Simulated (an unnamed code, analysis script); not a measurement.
Computed results, one entry a study.

```json
{"subject": "FeSb: which texture of moments is lowest", "lattice_ang": [[4.06, 0.0, 0.0], [-2.03, 3.5161, 0.0], [0.0, 0.0, 10.26]], "atoms": [["Fe", 0.0, 0.0, 0.0], ["Fe", 0.0, 0.0, 0.5], ["Fe", 0.0, 0.0, 0.25], ["Fe", 0.0, 0.0, 0.75], ["Sb", 0.3333, 0.6667, 0.125], ["Sb", 0.3333, 0.6667, 0.625], ["Sb", 0.6667, 0.3333, 0.375], ["Sb", 0.6667, 0.3333, 0.875]], "method": "PBE, PAW set soft_1; spinors, patterns of moment directions started one by one (and 2 further levels or steps)", "program": "unnamed code and analysis script 1", "settings_of_one_run": "cutoff 420 eV, 11×11×4 k-mesh, Fermi-Dirac occupations, smearing width 0.05 eV, patterns started 6", "notes": "The database entry behind the starting cell differs from later determinations by our own check (0.1 to 0.3 % short, probably kX units). Without spin–orbit coupling only the angles between moments count. Only the listed patterns were tried. In doubt: the program’s search for lower states was switched off, so a lower magnetic state than those reached may exist.", "results": {"lowest_state_found": "ferromagnetic", "mean_cosine_between_nearest_magnetic_neighbours_there": "1.0", "net_moment_of_the_lowest_state": "5.89 μB a cell", "mean_moment_in_the_lowest_state": "1.60 μB"}}
```

Wall times in the study that this comes from, which may hold more runs than are used here (unnamed code, FeSb, 8 atoms, cutoff 420 eV), on shared hosts:

| run | level | k-mesh | hardware | runs | wall time |
| --- | --- | --- | --- | --- | --- |
| SCF | PBE, spin-polarised | 6×6×4 | 2 threads of Arm Neoverse V2 | 1 | 23 s |
| SCF, from a saved state | PBE, spin-polarised | 11×11×4 | 4 threads of Arm Neoverse V2 | 1 | 19 s |
| SCF | PBE, noncollinear | 11×11×4 | 2 threads of Arm Neoverse V2 | 6 | 2.7 to 18 min each |

Each time is that of one step. Some steps read the files of earlier runs, which need not all be listed here.

[Logs and program files are shortened in this print: banners, set-up blocks, solver, clock and traceback lines can be left out without a mark of their own.]

[Logs are printed without paths, hosts, clocks, repeated set-up lines and the standing remarks that a program may print on its own settings, such as how far it seeks lower states.]

[Hosts, paths, dates, database ids (printed as entryN), source tags and the programs' standing remarks are cut or masked in the printed files.]
